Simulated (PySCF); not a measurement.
Gas-phase reaction: 2 TiCl3OH + 2 H2O2 = 2 TiCl2(OH)2 + 2 HCl + O2

Method: PySCF energies plus ideal-gas RRHO corrections (1 bar). S°(298 K) at PBE0/def2-TZVP differs from the NASA 1993 table for H2O2 (-8 J/mol/K); whether the harmonic model or the table's entry is off was not settled. † marks an energy on the PBE0/def2-TZVP geometry and frequencies; other levels use their own. Open shells (unrestricted): O2 (multiplicity 3); the rest are closed-shell singlets. B3LYP is the form with VWN-RPA correlation. No R ln 2 is added for the mirror-image form of H2O2. TiCl3OH, TiCl2(OH)2: computed as isolated molecules; such fragments, hydroxides, amides, oligomers or adducts are transient or little studied in the gas. The harmonic model lacks anharmonicity and excited electronic states, which grow with temperature; levels with a mode under 35 cm⁻¹ are left out. Internal rotation in H2O2 is treated as a harmonic vibration of one conformer, which makes the entropy rough. Soft modes under 120 cm⁻¹ make the harmonic entropy rough for TiCl3OH, TiCl2(OH)2.

```json
[
 {"level": "B3LYP/def2-TZVP†", "ΔE electronic, kJ": "-181", "ΔH°(298 K), kJ": "-210", "ΔS°(298 K), J/K": "117", "ΔG°(1400 K), kJ": "-389"},
 {"level": "PBE/def2-SVP", "ΔE electronic, kJ": "-175", "ΔH°(298 K), kJ": "-200", "ΔS°(298 K), J/K": "122", "ΔG°(1400 K), kJ": "-385"},
 {"level": "PBE0/def2-QZVP†", "ΔE electronic, kJ": "-169", "ΔH°(298 K), kJ": "-197", "ΔS°(298 K), J/K": "117", "ΔG°(1400 K), kJ": "-377"},
 {"level": "PBE0/def2-TZVP", "ΔE electronic, kJ": "-173", "ΔH°(298 K), kJ": "-202", "ΔS°(298 K), J/K": "117", "ΔG°(1400 K), kJ": "-382"},
 {"level": "r2SCAN/def2-TZVP†", "ΔE electronic, kJ": "-181", "ΔH°(298 K), kJ": "-210", "ΔS°(298 K), J/K": "117", "ΔG°(1400 K), kJ": "-389"},
 {"level": "ωB97M-V/def2-TZVP†", "ΔE electronic, kJ": "-168", "ΔH°(298 K), kJ": "-196", "ΔS°(298 K), J/K": "117", "ΔG°(1400 K), kJ": "-376"}
]
```
ΔH° is lowest at B3LYP/def2-TZVP† and highest at ωB97M-V/def2-TZVP†. No reference value is set beside these.
